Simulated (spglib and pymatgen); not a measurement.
**Rb₂LiGdCl₆ in Fm-3m**

Space group Fm-3m (No. 225); a = b = c = 10.5274 Å, α = β = γ = 90.00°

```tsv
atom	site	symmetry	x	y	z
Rb	8c	-43m	0.2500	0.2500	0.2500
Li	4b	m-3m	0.5000	0.5000	0.5000
Gd	4a	m-3m	0.0000	0.0000	0.0000
Cl	24e	4m.m	0.0000	0.0000	0.2531
```

**Question.** Describe the stacking of atomic layers parallel to (001) and the surface mesh of an ideal cut.

**Answer.** Surface mesh 7.444 Å × 7.444 Å, angle 90.0°, area 55.41 Å². The stacking repeats (up to a lateral shift) every 5.264 Å. Layers (atoms within 0.1 Å grouped), per mesh:

```
layer  height (Å)      atoms  formal charge  gap to next (Å)
-----  ----------  ---------  -------------  ---------------
1            0.03    Cl2 Rb2              0             2.63
2            2.66  Cl4 Gd Li              0             2.63
```

With formal charges Rb +1, Li +1, Gd +3, Cl -1: every layer is neutral, Tasker type I (non-polar).

Structure: Materials Project mp-1113979, relaxed with DFT. Analysis: spglib and pymatgen, 0.01 Å.
